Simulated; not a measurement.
Bond length: PBE against PBE0 for 10 species with C–O bonds (Å; each level at its own relaxed geometries; where no basis is named, def2-SVP; DFT functionals carry a dispersion term only where D3 is named).

```csv
species,quantity,PBE,PBE0,PBE − PBE0
"Si(Vi)(OMe)3, singlet",mean C–O bond,1.415,1.401,+0.014
"Si(Me)2(OMe)2, singlet",mean C–O bond,1.410,1.396,+0.014
"Si(OMe)4, singlet",mean C–O bond,1.417,1.403,+0.015
"Al2(mu-OMe)2(OH)4, singlet",mean C–O bond,1.430,1.415,+0.015
"Si(Me)(OEt)2H, singlet",mean C–O bond,1.424,1.408,+0.016
"Si(OEt)4, singlet",mean C–O bond,1.428,1.411,+0.016
"Al(Me)2(OiPr), singlet",mean C–O bond,1.415,1.399,+0.016
"Ge(OMe)4, singlet",mean C–O bond,1.424,1.408,+0.016
"Al(OEt)3, singlet",mean C–O bond,1.412,1.396,+0.016
"Al(OiPr)3, singlet",mean C–O bond,1.422,1.405,+0.017
```

Over these rows PBE lies above PBE0 in 10 and below it in 0. Mean signed difference +0.015 Å (median +0.016), mean absolute 0.015 Å. Range: +0.014 (Si(Vi)(OMe)3, singlet) to +0.017 (Al(OiPr)3, singlet); nearest: Si(Vi)(OMe)3, singlet; Si(Me)2(OMe)2, singlet.

PBE0 is itself an approximate functional, so these are differences between two approximations. How the rows were picked: each rests on the lowest structure that PBE0 found for a species, here main-group singlets alone whose bonds of this kind lie within 0.06 Å of each other, and only if it has the bonds drawn (isomer and cluster sets apart). 11 such values of this class stand on points that pass the checks (modes over 15 cm⁻¹, clear bonding, no singlet with degenerate open orbitals and, where defined, T1 under 0.022 for singlets or 0.03 for open shells and <S²> within 0.1 of the pure value); species with a large T1 in CCSD(T) are not taken. For 10 of them PBE reaches like points (same bonds, angles within 12°, torsions within 30°, angle sums at three-coordinate atoms within 8°) that pass too; the other 1 are left out, so the spread may be understated. All of them are shown. Differences are taken before rounding.
